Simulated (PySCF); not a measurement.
Gas-phase reaction: AlH₃.NH₃ + 5 Al = 6 AlH + N

Computed with PySCF and rigid-rotor harmonic-oscillator thermochemistry at 1 bar. † marks an energy on the PBE0/def2-TZVP geometry and frequencies. CCSD(T) freezes the core. Open shells (unrestricted): Al (multiplicity 2, electronic degeneracy 6), N (multiplicity 4); the rest are closed-shell singlets. Spin-orbit splitting is ignored; it lowers the true energy and changes the entropy of Al. B3LYP is the form with VWN-RPA correlation. Adducts (AlH₃.NH₃) have no counterpoise correction, and HF, PBE, BLYP, B3LYP and PBE0 lack dispersion. AlH₃.NH₃: computed as isolated molecules; such fragments, hydroxides, amides, oligomers or adducts are transient or little studied in the gas. CCSD(T) isn't extrapolated to the basis-set limit; its ΔH°(298 K) is 298.1 kJ in def2-SVP and 314.7 kJ in def2-TZVPP. The harmonic model lacks anharmonicity and excited electronic states, which grow with temperature; levels with a mode under 35 cm⁻¹ are left out.

```
level               ΔE electronic, kJ  ΔH°(298 K), kJ  ΔS°(298 K), J/K  ΔG°(1200 K), kJ
------------------  -----------------  --------------  ---------------  ---------------
B3LYP/def2-TZVP†                  420             337              186              113
CCSD(T)/def2-SVP†                 382             298              186               75
M06-2X/def2-TZVP†                 391             307              186               84
PBE/def2-TZVP†                    488             404              186              181
PBE0/def2-QZVP†                   488             404              186              181
PBE0/def2-SVP†                    487             404              186              180
ωB97M-V/def2-TZVP†                382             298              186               75
```
ΔH° is lowest at ωB97M-V/def2-TZVP† and highest at PBE/def2-TZVP†. No reference value is set beside these.
